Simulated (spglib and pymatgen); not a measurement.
```yaml
crystal:
  lattice:
    - [14.86979, 0.00000, 0.00000]
    - [-7.43490, 12.87762, 0.00000]
    - [0.00000, 0.00000, 4.44776]
  atoms:
    - { symbol: K, position: [0.71670, 0.00000, 0.50000] }
    - { symbol: K, position: [0.28330, 0.28330, 0.50000] }
    - { symbol: K, position: [0.00000, 0.71670, 0.50000] }
    - { symbol: K, position: [0.66667, 0.33333, 0.50000] }
    - { symbol: K, position: [0.33333, 0.66667, 0.50000] }
    - { symbol: Dy, position: [0.32395, 0.00000, 0.00000] }
    - { symbol: Dy, position: [0.67605, 0.67605, 0.00000] }
    - { symbol: Dy, position: [0.00000, 0.32395, 0.00000] }
    - { symbol: I, position: [0.17590, 0.00000, 0.50000] }
    - { symbol: I, position: [0.82410, 0.82410, 0.50000] }
    - { symbol: I, position: [0.00000, 0.17590, 0.50000] }
    - { symbol: I, position: [0.23899, 0.44401, 0.00000] }
    - { symbol: I, position: [0.20502, 0.76101, 0.00000] }
    - { symbol: I, position: [0.55599, 0.79498, 0.00000] }
    - { symbol: I, position: [0.44401, 0.23899, 0.00000] }
    - { symbol: I, position: [0.76101, 0.20502, 0.00000] }
    - { symbol: I, position: [0.79498, 0.55599, 0.00000] }
    - { symbol: I, position: [0.00000, 0.46830, 0.50000] }
    - { symbol: I, position: [0.46830, 0.00000, 0.50000] }
    - { symbol: I, position: [0.53170, 0.53170, 0.50000] }
```

Task: Give it as an XYZ file.

Result: 
```xyz
20
Lattice="14.8698 0.0000 0.0000 -7.4349 12.8776 0.0000 0.0000 0.0000 4.4478" Properties=species:S:1:pos:R:3 pbc="T T T"
K     10.6572     0.0000     2.2239
K      2.1063     3.6482     2.2239
K     -5.3286     9.2294     2.2239
K      7.4349     4.2925     2.2239
K      0.0000     8.5851     2.2239
Dy     4.8171     0.0000     0.0000
Dy     5.0264     8.7059     0.0000
Dy    -2.4085     4.1717     0.0000
I      2.6156     0.0000     2.2239
I      6.1271    10.6124     2.2239
I     -1.3078     2.2652     2.2239
I      0.2526     5.7178     0.0000
I     -2.6094     9.8000     0.0000
I      2.3569    10.2374     0.0000
I      4.8255     3.0776     0.0000
I      9.7918     2.6402     0.0000
I      7.6875     7.1598     0.0000
I     -3.4818     6.0306     2.2239
I      6.9635     0.0000     2.2239
I      3.9531     6.8470     2.2239
```

Coordinates from mp-30189 of the Materials Project (computed, not measured). Worked out with spglib and pymatgen to 0.01 Å.
